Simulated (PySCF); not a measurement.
Gas-phase reaction: BF3 + 3 CF = B + 3 CF2

Method: PySCF energies plus ideal-gas RRHO corrections (1 bar). Table values come from the NASA 1993 polynomials. After a fit of one offset per element over all species, the range-separated, M06-2X, PBE0/def2-QZVP and CCSD(T)/def2-TZVPP enthalpies, where run, lie to one side of the table for CF (-15 kJ/mol), CF2 (-21 kJ/mol): a fault of the table's entry, another state or a shared error of the levels is possible; this was not checked at source. † marks an energy on the PBE0/def2-TZVP geometry and frequencies; other levels use their own. MP2 and CCSD(T) freeze the core. 6-31G* has spherical d functions here. Open shells (unrestricted): CF (multiplicity 2, electronic degeneracy 4), B (multiplicity 2, electronic degeneracy 6); the rest are closed-shell singlets. Spin-orbit splitting is ignored; it lowers the true energy and changes the entropy of CF, B. MP2 isn't extrapolated to the basis-set limit; its ΔH°(298 K) is 427.0 kJ in def2-SVP and 401.1 kJ in def2-TZVPP. CCSD(T) isn't extrapolated to the basis-set limit; its ΔH°(298 K) is 398.7 kJ in def2-SVP and 383.9 kJ in def2-TZVPP. The harmonic model lacks anharmonicity and excited electronic states, which grow with temperature; levels with a mode under 35 cm⁻¹ are left out. The table's entry may be an old estimate for CF, CF2 (not checked at source).

ΔH° and ΔS° at 298 K: table 384 kJ, -18 J/K; BLYP/def2-TZVP† 390 kJ, -18 J/K; CCSD(T)/def2-TZVPP† 384 kJ, -18 J/K; HF/6-31G* 534 kJ, -19 J/K; MP2/def2-SVP† 427 kJ, -18 J/K; PBE0/def2-QZVP† 399 kJ, -18 J/K.

### Question
With the heat capacities included, give log10 K at 500, 600, 1200, 1400, 2000 K for each.

### Answer
```json
[
 {"T (K)": "500", "table": "-41.0", "BLYP/def2-TZVP†": "-41.8", "CCSD(T)/def2-TZVPP†": "-41.1", "HF/6-31G*": "-56.8", "MP2/def2-SVP†": "-45.6", "PBE0/def2-QZVP†": "-42.7"},
 {"T (K)": "600", "table": "-34.4", "BLYP/def2-TZVP†": "-35.0", "CCSD(T)/def2-TZVPP†": "-34.4", "HF/6-31G*": "-47.5", "MP2/def2-SVP†": "-38.1", "PBE0/def2-QZVP†": "-35.7"},
 {"T (K)": "1200", "table": "-17.6", "BLYP/def2-TZVP†": "-18.0", "CCSD(T)/def2-TZVPP†": "-17.7", "HF/6-31G*": "-24.3", "MP2/def2-SVP†": "-19.6", "PBE0/def2-QZVP†": "-18.3"},
 {"T (K)": "1400", "table": "-15.2", "BLYP/def2-TZVP†": "-15.5", "CCSD(T)/def2-TZVPP†": "-15.3", "HF/6-31G*": "-21.0", "MP2/def2-SVP†": "-16.9", "PBE0/def2-QZVP†": "-15.9"},
 {"T (K)": "2000", "table": "-11.0", "BLYP/def2-TZVP†": "-11.2", "CCSD(T)/def2-TZVPP†": "-11.0", "HF/6-31G*": "-15.0", "MP2/def2-SVP†": "-12.1", "PBE0/def2-QZVP†": "-11.4"}
]
```
Ten kJ in ΔG° is worth 1.04 decades in K at 500 K and 0.26 at 2000 K. Holding ΔH° and ΔS° at their 298 K values would give -10.9 (table), -11.2 (BLYP/def2-TZVP†), -11.0 (CCSD(T)/def2-TZVPP†) at 2000 K.
